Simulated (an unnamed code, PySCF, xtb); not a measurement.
Homolysis of single bonds, series B F-OH. Gas-phase values, no solvent. One relaxed conformer stands for each flexible species; it need not be the lowest. Strings in code marks are SMILES.

Quantity: homolytic bond dissociation enthalpy at 298 K (no spin–orbit term), in kcal/mol. Enthalpy corrections at 298 K come from GFN2-xTB frequencies (xtb).

Level 1: frozen-core MP2/cc-pVTZ // PBE0-D4/def2-TZVP (unnamed code)
Level 2: PBE/6-31G* // PBE0-D4/def2-TZVP (PySCF)
Level 3: HF/3-21G // PBE0-D4/def2-TZVP (PySCF)
Level 4: HF/cc-pVTZ // PBE0-D4/def2-TZVP (unnamed code)

| species | level 1 | level 2 | level 3 | level 4 |
|---|---|---|---|---|
| B–F bond of `OB(O)F` (H–O–B–F torsion 0°, F–B–O–H torsion 180°), giving `O[B]O` (H–O–B–O torsion -180°, O–B–O–H torsion 180°) and `[F]` | 174.1 | 172.8 | 130.7 | 131.1 |
| O–B bond of `OB(O)F` (H–O–B–F torsion 0°, F–B–O–H torsion 180°), giving `O[B]F` (H–O–B–F torsion 0°) and `[OH]` | 155.6 | 150.7 | 120.5 | 116.4 |
| F–B bond of `FB(F)F`, giving `F[B]F` and `[F]` | 175.8 | 174.9 | 129.6 | 131.7 |
| O–B bond of `OB(F)F` (H–O–B–F torsion 180°), giving `F[B]F` and `[OH]` | 156.4 | 152.4 | 122.0 | 117.5 |
| B–F bond of `OB(F)F` (H–O–B–F torsion 180°), giving `O[B]F` (H–O–B–F torsion 0°) and `[F]` | 176.0 | 174.2 | 129.4 | 131.9 |
| O–B bond of `OB(O)O`, giving `O[B]O` (H–O–B–O torsion -180°, O–B–O–H torsion 180°) and `[OH]` | 149.2 | 143.9 | 113.4 | 110.3 |
